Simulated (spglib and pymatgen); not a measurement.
ErTiClO₃ in C2/m

Space group C2/m (No. 12); a = 9.820 Å, b = 3.902 Å, c = 9.870 Å, α = γ = 90.00°, β = 106.80°

```
atom  site  symmetry       x       y       z
----  ----  --------  ------  ------  ------
Er      4i         m  0.2212  0.5000  0.2062
Ti      4i         m  0.1182  0.0000  0.4301
Cl      4i         m  0.3849  0.0000  0.0943
O       4i         m  0.1520  0.0000  0.2529
O       4i         m  0.3331  0.0000  0.5646
O       4i         m  0.0792  0.0000  0.6252
```

Q: What layers does a cut along (001) meet, and what is the surface unit cell?

A: Surface mesh 3.902 Å × 5.283 Å, angle 111.7°, area 19.16 Å². The stacking repeats (up to a lateral shift) every 9.449 Å. Layers (atoms within 0.1 Å grouped), per mesh:

```tsv
layer	height (Å)	atoms	gap to next (Å)
1	0.00	Cl	1.06
2	1.06	Er	0.44
3	1.50	O	1.15
4	2.65	O	0.55
5	3.20	Ti O	1.27
6	4.47	O Ti	0.55
7	5.02	O	1.15
8	6.17	O	0.44
9	6.61	Er	1.06
10	7.67	Cl	1.78
```

The structure is the DFT-relaxed one (GGA, GGA+U or r2SCAN) of Materials Project entry mp-1212930. By spglib and pymatgen, symprec 0.01 Å.
